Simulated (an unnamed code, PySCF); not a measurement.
C₂H₃BF₂O, SMILES FB1OC[C@H]1F. Atoms are numbered in the order given.

```xyz
9

F      1.9990    -0.2662     0.3654
B      0.7274    -0.3159     0.0358
O     -0.0651    -1.4200     0.0551
C     -1.2355    -0.6164    -0.3197
C     -0.4144     0.6818    -0.4755
F     -0.7990     1.7213     0.3443
H     -1.7044    -1.0240    -1.2279
H     -1.9600    -0.5693     0.5068
H     -0.3526     1.0442    -1.5149
```

Geometry: B3LYP-D3(BJ)/def2-SVP. The structure was generated by enumeration; whether it is a known compound was not checked.

Vertical ionisation energy (IE) and electron affinity (EA) in eV. Rows of orbital energies are one-electron estimates. Where ΔSCF, EOM or ADC give a negative EA the extra electron is unbound and the value depends on the basis.

| level | IE | EA |
|---|---|---|
| −ε(HOMO), −ε(LUMO), PBE0/def2-TZVP (PySCF) | 8.80 | 0.27 |
| −ε(HOMO), −ε(LUMO), PBE/def2-TZVP (PySCF) | (withheld) | (withheld) |
| ΔSCF, PBE0/def2-TZVPD (unnamed code), final states of multiplicity 2 and 2 | 11.25 | -0.86 |
| ΔSCF, PBE/def2-TZVPD (unnamed code), final states of multiplicity 2 and 2 | 10.75 | -0.73 |

Fill in the missing entries. (The exact figures need the calculation; the answer reports its results.)


- −ε(HOMO), −ε(LUMO), PBE/def2-TZVP (PySCF), IE: 7.17
- −ε(HOMO), −ε(LUMO), PBE/def2-TZVP (PySCF), EA: 1.32

What vertical singlet–triplet gap does ΔSCF give with PBE0/def2-TZVPD (unnamed code) and with PBE/def2-TZVPD (unnamed code)? (The exact figures need the calculation; the answer reports its results.)

5.97 and 5.50 eV (triplet above singlet where positive).
